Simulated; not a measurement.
## EuP2Pd2: Hubbard U from linear response

Linear response gives U from how a shell's filling answers a small shift of its potential. The runs below do this for EuP2Pd2.

Program: an electronic-structure code. Level of theory: functionals named at each step; plane waves, collinear spin, no spin–orbit coupling. Results are calculated unless marked as measured.

Most raw output is cut from this account.

## 1. Starting point

The structure is tetragonal, space group I4/mmm (No. 139). The conventional cell has a = 4.186 Å, b = 4.186 Å, c = 9.797 Å, α = 90.00°, β = 90.00°, γ = 90.00°. Nearest to Eu lie 10 P at 3.16 to 3.80 Å and 8 Pd at 3.22 Å. Nearest to P lie 1 P at 2.20 Å and 4 Pd at 2.49 Å and 5 Eu at 3.16 to 3.80 Å. Nearest to Pd lie 4 P at 2.49 Å and 4 Pd at 2.96 Å and 4 Eu at 3.22 Å. Farther neighbours are not listed.

The cell comes from a database of computed structures, and need not be the one that the compound takes in experiment.

## 2. The magnetic state

The response depends on the magnetic state, so a state is chosen first, with a typed U.

One start converged, under PBE with U = 6.12 eV on Eu f.

File input.yaml:

```yaml
crystal:
  lattice:
    - [-2.09318484, 2.09318484, 4.898702292]
    - [2.09318484, -2.09318484, 4.898702292]
    - [2.09318484, 2.09318484, -4.898702292]
  atoms:
    - { symbol: Eu, position: [0.0, 0.0, 0.0], spin: 7.0 }
    - { symbol: P, position: [0.38753094, 0.38753094, 0.0] }
    - { symbol: P, position: [0.61246906, 0.61246906, 0.0] }
    - { symbol: Pd, position: [0.25, 0.75, 0.5] }
    - { symbol: Pd, position: [0.75, 0.25, 0.5] }
magnetization:
  spin_polarized: true
kpoints:
  mp_grid: { grid: [13, 13, 13] }
hamiltonian:
  xc: pbe
  hubbard: { sites: [{ species: Eu, l: f, u_eff: 6.12 }] }
scf:
  occupations: { method: fermi_dirac, width: 0.1 }
output:
  eigenvalues: true
```

Command:

```bash
> dft run input.yaml --threads 2 --pin off --max-ram 5120MiB --backend cpu --events-out ev --progress --plain --runs-dir out
```

The job ended after 3 min (2 threads of Arm Neoverse V1, shared host; peak memory 1.4 GiB; 5.8 min of CPU time).

Spin moment in the sphere by atom:

```tsv
atom	spin moment in the sphere (μB)
Eu1	6.87
P2	-0.02
P3	-0.02
Pd4	-0.01
Pd5	-0.01
```

## 3. PBE

A run without U, to see what the plain functional makes of this start.

input.yaml: that of step 2 with these lines changed.

```diff
@@ -6,3 +6,3 @@
   atoms:
-    - { symbol: Eu, position: [0.0, 0.0, 0.0], spin: 7.0 }
+    - { symbol: Eu, position: [0.0, 0.0, 0.0], spin: 7.6 }
     - { symbol: P, position: [0.38753094, 0.38753094, 0.0] }
@@ -14,6 +14,5 @@
 kpoints:
-  mp_grid: { grid: [13, 13, 13] }
+  mp_grid: { grid: [14, 14, 14] }
 hamiltonian:
   xc: pbe
-  hubbard: { sites: [{ species: Eu, l: f, u_eff: 6.12 }] }
 scf:
```

It took 1.7 min on 2 threads; peak memory 1.3 GiB.

Read from the output:

* magnetization: 6.681 μB
* final state: ferromagnetic
* largest moment: 6.623 μB

## 4. PBE, one cell

The cheapest recipe shifts the site in the one cell.

input.yaml: that of step 3 with these lines changed.

```diff
@@ -14,5 +14,6 @@
 kpoints:
-  mp_grid: { grid: [14, 14, 14] }
+  mp_grid: { grid: [9, 9, 9] }
 hamiltonian:
   xc: pbe
+  hubbard: { sites: [{ species: Eu, l: f, u_eff: linear-response }] }
 scf:
```

It took 1.8 min on 2 threads; peak memory 0.91 GiB; 3.4 min of CPU time.

The response of each shell:

```tsv
site	electrons	χ₀ (1/eV)	χ (1/eV)	U (eV)
Eu1	6.724	-0.8310	-0.1389	6.00
```

For Eu1 the on-site elements alone give 1/χ₀ − 1/χ = 6.00 eV, the inverses of the full matrices 6.00 eV, and the program reports 6.00 eV. The state, moments and gap printed next belong to the closing SCF at this U.

This step gave:

| Item | Value |
| --- | --- |
| magnetization | 6.969 μB |
| final state | ferromagnetic |
| largest moment | 6.866 μB |

U on Eu is 6.00 eV. All images of the site are shifted together here, so the value is not converged.

## 5. PBE, q-mesh 2×2×2

A mesh of wavevectors stands for a supercell in which the shifted site is farther from its images.

input.yaml: that of step 4 with these lines changed.

```diff
@@ -14,6 +14,8 @@
 kpoints:
-  mp_grid: { grid: [9, 9, 9] }
+  mp_grid: { grid: [10, 10, 10] }
 hamiltonian:
   xc: pbe
-  hubbard: { sites: [{ species: Eu, l: f, u_eff: linear-response }] }
+  hubbard:
+    sites: [{ species: Eu, l: f, u_eff: linear-response }]
+    lr: { qmesh: [2, 2, 2] }
 scf:
```

It took 17 min on 2 threads; peak memory 3.3 GiB; 34 min of CPU time.

Site by site:

```tsv
site	electrons	χ₀ (1/eV)	χ (1/eV)	U (eV)
Eu1	6.725	-1.475	-0.1429	6.31
```

For Eu1 the on-site elements alone give 1/χ₀ − 1/χ = 6.32 eV, the inverses of the full matrices 6.29 eV, and the program reports 6.31 eV, after an interpolation towards a dense mesh that it makes on unshifted meshes and on single cells of several shells. The state, moments and gap printed next belong to the closing SCF at this U.

Numbers from this step:

```
magnetization  : 6.975 μB
final state    : ferromagnetic
largest moment : 6.871 μB
```

U on Eu is 6.31 eV here against 6.00 eV (+5 %) in the run that differs in the way the response is sampled and in its k-mesh (PBE, one cell), at 10 times its CPU time. Only one of the two values carries the program's interpolation, which is part of the difference.

## 6. PBE, shifted q-mesh 2×2×2

A mesh of wavevectors stands for a supercell in which the shifted site is farther from its images; shifted off q = 0, it leaves out the wavevector at which all images move together.

input.yaml: that of step 5 with these lines changed.

```diff
@@ -14,3 +14,3 @@
 kpoints:
-  mp_grid: { grid: [10, 10, 10] }
+  mp_grid: { grid: [12, 12, 12] }
 hamiltonian:
@@ -19,3 +19,3 @@
     sites: [{ species: Eu, l: f, u_eff: linear-response }]
-    lr: { qmesh: [2, 2, 2] }
+    lr: { qmesh: [2, 2, 2], qmesh_shift: [0.5, 0.5, 0.5] }
 scf:
```

Elapsed: 18 min, on 2 threads; peak memory 4.5 GiB.

The run was stopped unfinished when the time set aside for it ran out, so what it printed is not taken as a result.

## 7. PBE, one cell, self-consistent

The one-shot value comes from a state without U, which may be far from the corrected one. Cycling feeds each U back until it stands.

input.yaml: that of step 6 with these lines changed.

```diff
@@ -14,3 +14,3 @@
 kpoints:
-  mp_grid: { grid: [12, 12, 12] }
+  mp_grid: { grid: [9, 9, 9] }
 hamiltonian:
@@ -18,4 +18,4 @@
   hubbard:
-    sites: [{ species: Eu, l: f, u_eff: linear-response }]
-    lr: { qmesh: [2, 2, 2], qmesh_shift: [0.5, 0.5, 0.5] }
+    sites: [{ species: Eu, l: f, u_eff: self-consistent }]
+    lr: { max_cycles: 12 }
 scf:
```

It took 11 min on 2 threads; peak memory 0.91 GiB; 20 min of CPU time.

U by cycle:

```tsv
cycle	U put in (eV)	largest change (eV)
1	0	6.0
2	5.99	3.6
3	9.60	3.0
4	12.6	2.0
5	14.5	1.1
6	15.6	0.45
7	16.1	0.17
8	16.2	0.058
9	16.3	0.020
10	16.3	0.0081
```

Bare and screened response, and U:

```tsv
site	electrons	χ₀ (1/eV)	χ (1/eV)	U (eV)
Eu1	6.997	-0.003509	-0.003319	16.33
```

For Eu1 the on-site elements alone give 1/χ₀ − 1/χ = 16.33 eV, the inverses of the full matrices 16.33 eV, and the program reports 16.33 eV. The state, moments and gap printed next belong to the closing SCF at this U.

This step gave:

```
magnetization  : 7.033 μB
final state    : ferromagnetic
largest moment : 6.929 μB
```

U on Eu is 16.33 eV here against 6.00 eV (+172 %) in the run that differs in self-consistency alone (PBE, one cell), at 6.0 times its CPU time. Both come from one cell, whose images are shifted too.

## 8. PBE, q-mesh 2×2×2, atomic projectors

The orbitals on which electrons are counted define U, so another set of projectors gives another number.

input.yaml: that of step 7 with these lines changed.

```diff
@@ -14,3 +14,3 @@
 kpoints:
-  mp_grid: { grid: [9, 9, 9] }
+  mp_grid: { grid: [10, 10, 10] }
 hamiltonian:
@@ -18,4 +18,5 @@
   hubbard:
-    sites: [{ species: Eu, l: f, u_eff: self-consistent }]
-    lr: { max_cycles: 12 }
+    sites: [{ species: Eu, l: f, u_eff: linear-response }]
+    projectors: atomic
+    lr: { qmesh: [2, 2, 2] }
 scf:
```

Wall time 5.7 min (2 threads); peak memory 3.3 GiB.

The run was stopped unfinished when the time set aside for it ran out, so what it printed is not taken as a result.

## 9. All values together

1 further run (PBE, q-mesh 2×2×2, ortho-atomic projectors) did not converge, ran out of time or was refused, and is not shown.

```tsv
run	k-mesh	state of the response	U(Eu) (eV)	largest moment at that U (μB)	CPU time
PBE	14×14×14	-	0	6.62	3.3 min
PBE, one cell	9×9×9	chosen order	6.00	6.87	3.4 min
PBE, q-mesh 2×2×2	10×10×10	chosen order	6.31	6.87	34 min
PBE, one cell, self-consistent	9×9×9	chosen order	16.33	6.93	20 min
```

## 10. Summary of results

| Property | Result |
| --- | --- |
| U(Eu), one-shot value on the finest mesh | 6.31 eV |
| U(Eu), self-consistent (one cell) | 16.3 eV |
| range of U(Eu) over these recipes | 6.00 to 16.33 eV |

What this shows: Linear response puts U for Eu in EuP2Pd2 at 6.3 eV (PBE, q-mesh 2×2×2), and the recipes tried spread from 6.0 to 16.3 eV. The cheapest one-shot value (PBE, one cell) is 6.00 eV and that on the finest mesh (PBE, q-mesh 2×2×2) 6.31 eV, -5 % apart, at 10 times the CPU time. Iterating U to self-consistency took 10 cycles and ends at 16.33 eV, against 6.00 eV in one shot on the same sampling. The bare response of the Eu shell is under 0.02 electrons per eV in some runs. A full or half-full shell hardly answers the shift, and U is then ill-defined. Values above about 11 eV approach the bare Coulomb integral and point to a shell that hardly responds. The magnetic states on which the responses were measured: chosen order; 1 start finished among the 2 run to choose the order.

[Logs and program files are shortened in this print: banners, set-up blocks, solver, clock and traceback lines can be left out without a mark of their own.]

[Logs are printed without paths, hosts, clocks, repeated set-up lines and the standing remarks that a program may print on its own settings, such as how far it seeks lower states.]

[Hosts, paths, dates, database ids (printed as entryN), source tags and the programs' standing remarks are cut or masked in the printed files.]

[Where a cell is said to come from a database of computed structures, the database is the Materials Project.]
